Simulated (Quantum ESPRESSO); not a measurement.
# How the k mesh moves the magnetism of Mn3Sb, part 2 of 2

Two starts of Mn3Sb are run at each rung of the k mesh.

Quantum ESPRESSO 7.5; PBE; plane waves with GBRV 1.5 PBE potentials, no spin-orbit coupling (settings of the first rung).

So far, largest spin moment in the atom's sphere (μB): step 2 (rung 1, start ferro +++) 3.34; step 4 (rung 2, start ferro +++) 2.87; step 5 (rung 2, start ferri ++-) 3.42; step 6 (rung 4, start ferro +++) 2.92.

## (7) Rung 4, start ferri ++-

Contents of pw.in:

```
&CONTROL
  calculation = 'scf'
  prefix = 'pwscf'
  outdir = './tmp'
  pseudo_dir = './pseudo'
  disk_io = 'nowf'
/
&SYSTEM
  ibrav = 0
  nat = 4
  ntyp = 3
  ecutwfc = 40
  ecutrho = 280
  nbnd = 41
  occupations = 'smearing'
  smearing = 'fd'
  degauss = 0.00734986
  nspin = 2
  starting_magnetization(1) = 0.2333
  starting_magnetization(2) = -0.2333
  starting_magnetization(3) = 0
/
&ELECTRONS
  conv_thr = 8d-09
  electron_maxstep = 150
  mixing_beta = 0.3
/
ATOMIC_SPECIES
Mn1    54.9380 mn_pbe_v1.5.uspp.F.UPF
Mn2    54.9380 mn_pbe_v1.5.uspp.F.UPF
Sb    121.7600 sb_pbe_v1.4.uspp.F.UPF
CELL_PARAMETERS bohr
   7.5621170329    0.0000000000    0.0000000000
   0.0000000000    7.5621170329    0.0000000000
   0.0000000000    0.0000000000    7.5621170329
ATOMIC_POSITIONS crystal
Mn1     0.0000000000    0.5000000000    0.5000000000
Mn1     0.5000000000    0.0000000000    0.5000000000
Mn2     0.5000000000    0.5000000000    0.0000000000
Sb      0.0000000000    0.0000000000    0.0000000000
K_POINTS automatic
6 6 6 0 0 0
```

The run is started by

```sh
> OMP_NUM_THREADS=1 mpirun -n 2 pw.x -nk 2 -in pw.in > pw.out
```

Output:

```text
     [... lines left out ...]
Program PWSCF v.7.5 starts
     [... lines left out ...]
     number of atoms/cell      =            4
     [... lines left out ...]
     number of electrons       =        60.00
     number of Kohn-Sham states=           41
     kinetic-energy cutoff     =      40.0000  Ry
     charge density cutoff     =     280.0000  Ry
     scf convergence threshold =      8.0E-09
     [... lines left out ...]
     16 Sym. Ops., with inversion, found
     [... lines left out ...]
     number of k points=    40  Fermi-Dirac smearing, width (Ry)=  0.0073
     [... lines left out ...]
     iteration # 16     ecut=    40.00 Ry     beta= 0.30
     [... lines left out ...]
     Magnetic moment per site  (integrated on atomic sphere of radius R)
     atom   1 (R=0.292)  charge= 13.8548  magn=  3.0524
     atom   2 (R=0.292)  charge= 13.8548  magn=  3.0524
     atom   3 (R=0.292)  charge= 13.8157  magn= -3.4582
     atom   4 (R=0.292)  charge= 12.6415  magn= -0.0240
     [... lines left out ...]
     the Fermi energy is    15.3852 ev
!    total energy              =    -818.54432040 Ry
     estimated scf accuracy    <          5.4E-09 Ry
     smearing contrib. (-TS)   =      -0.00894363 Ry
     [... lines left out ...]
     total magnetization       =     2.64 Bohr mag/cell
     absolute magnetization    =    10.02 Bohr mag/cell
     convergence has been achieved in  16 iterations
```

The job ended after 70 s (2 MPI ranks of Arm Neoverse V1, shared host; peak memory 0.31 GiB; 2.3 min of CPU time).

Read from the output:

```
magnetization  : 2.64 μB
final state    : ferrimagnetic
largest moment : 3.458 μB
```

## (8) Rung 5, start ferro +++

Contents of pw.in:

```
&CONTROL
  calculation = 'scf'
  prefix = 'pwscf'
  outdir = './tmp'
  pseudo_dir = './pseudo'
  disk_io = 'nowf'
/
&SYSTEM
  ibrav = 0
  nat = 4
  ntyp = 2
  ecutwfc = 40
  ecutrho = 280
  nbnd = 45
  occupations = 'smearing'
  smearing = 'fd'
  degauss = 0.00734986
  nspin = 2
  starting_magnetization(1) = 0.2333
  starting_magnetization(2) = 0
/
&ELECTRONS
  conv_thr = 8d-09
  electron_maxstep = 150
  mixing_beta = 0.3
/
ATOMIC_SPECIES
Mn     54.9380 mn_pbe_v1.5.uspp.F.UPF
Sb    121.7600 sb_pbe_v1.4.uspp.F.UPF
CELL_PARAMETERS bohr
   7.5621170329    0.0000000000    0.0000000000
   0.0000000000    7.5621170329    0.0000000000
   0.0000000000    0.0000000000    7.5621170329
ATOMIC_POSITIONS crystal
Mn      0.0000000000    0.5000000000    0.5000000000
Mn      0.5000000000    0.0000000000    0.5000000000
Mn      0.5000000000    0.5000000000    0.0000000000
Sb      0.0000000000    0.0000000000    0.0000000000
K_POINTS automatic
10 10 10 0 0 0
```

Output:

```text
     [... lines left out ...]
Program PWSCF v.7.5 starts
     [... lines left out ...]
     number of atoms/cell      =            4
     [... lines left out ...]
     number of electrons       =        60.00
     number of Kohn-Sham states=           45
     kinetic-energy cutoff     =      40.0000  Ry
     charge density cutoff     =     280.0000  Ry
     scf convergence threshold =      8.0E-09
     [... lines left out ...]
     48 Sym. Ops., with inversion, found
     [... lines left out ...]
     number of k points=    56  Fermi-Dirac smearing, width (Ry)=  0.0073
     [... lines left out ...]
     iteration # 14     ecut=    40.00 Ry     beta= 0.30
     [... lines left out ...]
     Magnetic moment per site  (integrated on atomic sphere of radius R)
     atom   1 (R=0.292)  charge= 13.8579  magn=  2.9045
     atom   2 (R=0.292)  charge= 13.8579  magn=  2.9045
     atom   3 (R=0.292)  charge= 13.8579  magn=  2.9045
     atom   4 (R=0.292)  charge= 12.6096  magn= -0.1498
     [... lines left out ...]
     the Fermi energy is    15.2297 ev
!    total energy              =    -818.51684014 Ry
     estimated scf accuracy    <          3.6E-10 Ry
     smearing contrib. (-TS)   =      -0.01209736 Ry
     [... lines left out ...]
     total magnetization       =     8.59 Bohr mag/cell
     absolute magnetization    =     9.13 Bohr mag/cell
     convergence has been achieved in  14 iterations
```

Run time: 91 s. Hardware: 2 MPI ranks; peak memory 0.32 GiB.

Read from the output:

| Item | Value |
| --- | --- |
| magnetization | 8.593 μB |
| final state | ferromagnetic |
| largest moment | 2.904 μB |

## (9) Rung 5, start ferri ++-

Contents of pw.in:

```
&CONTROL
  calculation = 'scf'
  prefix = 'pwscf'
  outdir = './tmp'
  pseudo_dir = './pseudo'
  disk_io = 'nowf'
/
&SYSTEM
  ibrav = 0
  nat = 4
  ntyp = 3
  ecutwfc = 40
  ecutrho = 280
  nbnd = 41
  occupations = 'smearing'
  smearing = 'fd'
  degauss = 0.00734986
  nspin = 2
  starting_magnetization(1) = 0.2333
  starting_magnetization(2) = -0.2333
  starting_magnetization(3) = 0
/
&ELECTRONS
  conv_thr = 8d-09
  electron_maxstep = 150
  mixing_beta = 0.3
/
ATOMIC_SPECIES
Mn1    54.9380 mn_pbe_v1.5.uspp.F.UPF
Mn2    54.9380 mn_pbe_v1.5.uspp.F.UPF
Sb    121.7600 sb_pbe_v1.4.uspp.F.UPF
CELL_PARAMETERS bohr
   7.5621170329    0.0000000000    0.0000000000
   0.0000000000    7.5621170329    0.0000000000
   0.0000000000    0.0000000000    7.5621170329
ATOMIC_POSITIONS crystal
Mn1     0.0000000000    0.5000000000    0.5000000000
Mn1     0.5000000000    0.0000000000    0.5000000000
Mn2     0.5000000000    0.5000000000    0.0000000000
Sb      0.0000000000    0.0000000000    0.0000000000
K_POINTS automatic
10 10 10 0 0 0
```

Output:

```text
     [... lines left out ...]
Program PWSCF v.7.5 starts
     [... lines left out ...]
     number of atoms/cell      =            4
     [... lines left out ...]
     number of electrons       =        60.00
     number of Kohn-Sham states=           41
     kinetic-energy cutoff     =      40.0000  Ry
     charge density cutoff     =     280.0000  Ry
     scf convergence threshold =      8.0E-09
     [... lines left out ...]
     16 Sym. Ops., with inversion, found
     [... lines left out ...]
     number of k points=   126  Fermi-Dirac smearing, width (Ry)=  0.0073
     [... lines left out ...]
     iteration # 16     ecut=    40.00 Ry     beta= 0.30
     [... lines left out ...]
     Magnetic moment per site  (integrated on atomic sphere of radius R)
     atom   1 (R=0.292)  charge= 13.8547  magn=  3.0592
     atom   2 (R=0.292)  charge= 13.8547  magn=  3.0592
     atom   3 (R=0.292)  charge= 13.8156  magn= -3.4633
     atom   4 (R=0.292)  charge= 12.6420  magn= -0.0238
     [... lines left out ...]
     the Fermi energy is    15.3840 ev
!    total energy              =    -818.54426104 Ry
     estimated scf accuracy    <          3.2E-09 Ry
     smearing contrib. (-TS)   =      -0.00893189 Ry
     [... lines left out ...]
     total magnetization       =     2.65 Bohr mag/cell
     absolute magnetization    =    10.04 Bohr mag/cell
     convergence has been achieved in  16 iterations
```

Run time: 3.2 min. Hardware: 2 MPI ranks; peak memory 0.54 GiB.

This step gave:

| Item | Value |
| --- | --- |
| magnetization | 2.649 μB |
| final state | ferrimagnetic |
| largest moment | 3.463 μB |

## (10) The rungs together

Ferrimagnetic means that a moment over 0.15 μB on a transition or rare-earth metal, induced ones included, opposes the net moment. Ladder, by row:

| rung | mesh | state from the first start | state from the second start | second less first (meV a seeded atom) | moment, first (μB) | moment, second (μB) | CPU time (s) |
| --- | --- | --- | --- | --- | --- | --- | --- |
| 1 | 2x2x2 | ferromagnetic | ferrimagnetic | -30.05 | 3.344 | 3.257 | 79.83 |
| 2 | 4x4x4 | ferromagnetic | ferrimagnetic | -118.1 | 2.873 | 3.423 | 116.5 |
| 4 | 6x6x6 | ferromagnetic | ferrimagnetic | -124.2 | 2.922 | 3.458 | 214.6 |
| 5 | 10x10x10 | ferromagnetic | ferrimagnetic | -124.4 | 2.904 | 3.463 | 566.3 |

## (11) Outcome

| Item | Value |
| --- | --- |
| range of the largest moment, first start | 2.87 to 3.34 μB; second start 3.26 to 3.46 μB |
| range of CPU time | 80 s to 9.4 min |
| range of the energy difference | -124 to -30.0 meV a seeded atom |
| first rung that agrees with the last (margins below) | 4 |

**Reading.** From rung 4 on the states are those of the last rung, the moments stay within 0.05 μB of it and the difference within 6.2 meV; rung 4 took 38 % of its CPU time. Energies are free energies at an electronic temperature of 1160 K, which lowers moments and differences where the moments are itinerant.

[Logs and program files are shortened in this print: banners, set-up blocks, solver, clock and traceback lines can be left out without a mark of their own.]

[Logs are printed without paths, hosts, clocks, repeated set-up lines and the standing remarks that a program may print on its own settings, such as how far it seeks lower states.]

[Hosts, paths, dates, database ids (printed as entryN), source tags and the programs' standing remarks are cut or masked in the printed files.]

[Where a cell is said to come from a database of computed structures, the database is the Materials Project.]
